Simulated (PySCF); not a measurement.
Gas-phase reaction: 3 TaF₅ + O₃ ⇌ 3 TaOF₃ + 6 F

Method: PySCF energies plus ideal-gas RRHO corrections (1 bar). † marks an energy on the PBE0/def2-TZVP geometry and frequencies; other levels use their own. CCSD(T) freezes the core. Open shells (unrestricted): F (multiplicity 2, electronic degeneracy 6); the rest are closed-shell singlets. Spin-orbit splitting is ignored; it lowers the true energy and changes the entropy of F. B3LYP is the form with VWN-RPA correlation. Ta: scalar-relativistic def2 core potential, no spin-orbit coupling. TaOF₃: computed as isolated molecules; such fragments, hydroxides, amides, oligomers or adducts are transient or little studied in the gas. CCSD(T) isn't extrapolated to the basis-set limit; its ΔH°(298 K) is 1573.3 kJ in def2-SVP and 1647.3 kJ in def2-TZVPP. The harmonic model lacks anharmonicity and excited electronic states, which grow with temperature; levels with a mode under 35 cm⁻¹ are left out. Strong static correlation: O₃. Soft modes under 120 cm⁻¹ make the harmonic entropy rough for TaF₅. Warning, large T1 diagnostic: O₃, TaOF₃ (CCSD(T)/def2-SVP†).

```json
[
 {"level": "B3LYP/def2-TZVP†", "ΔE electronic, kJ": "1689", "ΔH°(298 K), kJ": "1672", "ΔS°(298 K), J/K": "654", "ΔG°(800 K), kJ": "1144"},
 {"level": "CCSD(T)/def2-SVP†", "ΔE electronic, kJ": "1591", "ΔH°(298 K), kJ": "1573", "ΔS°(298 K), J/K": "654", "ΔG°(800 K), kJ": "1046"},
 {"level": "M06-2X/def2-TZVP†", "ΔE electronic, kJ": "1665", "ΔH°(298 K), kJ": "1648", "ΔS°(298 K), J/K": "654", "ΔG°(800 K), kJ": "1120"},
 {"level": "PBE/def2-TZVP†", "ΔE electronic, kJ": "1885", "ΔH°(298 K), kJ": "1867", "ΔS°(298 K), J/K": "654", "ΔG°(800 K), kJ": "1340"},
 {"level": "PBE0/def2-TZVP", "ΔE electronic, kJ": "1682", "ΔH°(298 K), kJ": "1664", "ΔS°(298 K), J/K": "654", "ΔG°(800 K), kJ": "1137"},
 {"level": "r2SCAN/def2-TZVP†", "ΔE electronic, kJ": "1782", "ΔH°(298 K), kJ": "1764", "ΔS°(298 K), J/K": "654", "ΔG°(800 K), kJ": "1237"}
]
```
ΔH° is lowest at CCSD(T)/def2-SVP† and highest at PBE/def2-TZVP†. No reference value is set beside these.
